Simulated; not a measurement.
Complexes with O (SMILES), at minima found by a random search and relaxed with B3LYP-D3(BJ)/def2-TZVP or GFN2-xTB; rigid monomers, counterpoise for basis-set methods; #1 marks a second minimum.

Comparison levels: MP2/CBS(aug-cc-pV(D+d)Z, aug-cc-pV(T+d)Z) + ΔCCSD(T)/aug-cc-pV(D+d)Z for O ··· [SiH3][SiH3], [CH3][AlH2] ··· O; MP2/CBS(aug-cc-pVTZ, aug-cc-pVQZ) + ΔCCSD(T)/aug-cc-pVDZ for BN ··· O; MP2/CBS(aug-cc-pVTZ, aug-cc-pVQZ) + ΔCCSD(T)/aug-cc-pVTZ for BF ··· O. Frozen inner cores. CBS: X⁻³ on the correlation energy. It has limits of its own.

Codes: unnamed code, MOPAC, PySCF. Each number belongs to the level named with it.

```
system                 AM1  r2SCAN-D3(BJ)/def2-TZVPPD  PBE-D4/def2-TZVPPD  B3LYP/6-31G* (no counterpoise)  comparison level
------------------  ------  -------------------------  ------------------  ------------------------------  ----------------
BN ··· O             -2.83                      -4.30               -4.34                           -6.49               ___
BF ··· O            -25.37                     -19.47              -17.78                          -20.35            -17.55
O ··· [SiH3][SiH3]    6.52                      -3.50               -3.04                           -4.84               ___
[CH3][AlH2] ··· O   -12.45                     -23.52              -20.94                          -25.28            -21.82
```

Question: Values are the interaction energy in kcal/mol. Some entries are withheld; supply them.

Answer: 
- O ··· [SiH3][SiH3], comparison level: -3.08
- BN ··· O, comparison level: -4.02
